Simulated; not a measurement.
A model phase of GeSe2 is trigonal.

Simulated powder pattern, Fe Kα, λ = 1.93735 Å (kinematic, ideal powder, no thermal factors, no anomalous dispersion; the 18 strongest lines at most, above 1 %, up to 2θ = 90°):

```
2θ (°)  I/Imax (%)
------  ----------
16.18           74
32.70          6.8
39.60          100
49.34           61
63.03           33
64.51           31
67.00           11
68.54          5.9
74.22          4.0
78.41           15
79.86          5.7
85.30           14
89.47          3.5
```

Assign Miller indices and find the cell.

Centring P, a = b = 3.6303 Å, c = 6.8815 Å, α = β = 90.00°, γ = 120.00°. Lines: 16.18° (0001), 32.70° (0002), 39.60° (0 1 -1 1)+(1 0 -1 1), 49.34° (0 1 -1 2)+(1 0 -1 2), 63.03° (1 0 -1 3), 64.51° (1 1 -2 0), 67.00° (1 1 -2 1), 68.54° (0004), 74.22° (1 1 -2 2), 78.41° (2 0 -2 1)+(0 2 -2 1), 79.86° (1 0 -1 4)+(0 1 -1 4), 85.30° (2 0 -2 2)+(0 2 -2 2), 89.47° (0005). The structure behind the pattern has space group P-3m1 (No. 164); the lines alone need not fix it.

Cell and atoms are relaxed ones (PBE, not spin-polarised, no dispersion term). This is a model phase: the elements were set into a structure type, and it need not exist. Analysis: spglib and pymatgen, 0.01 Å.
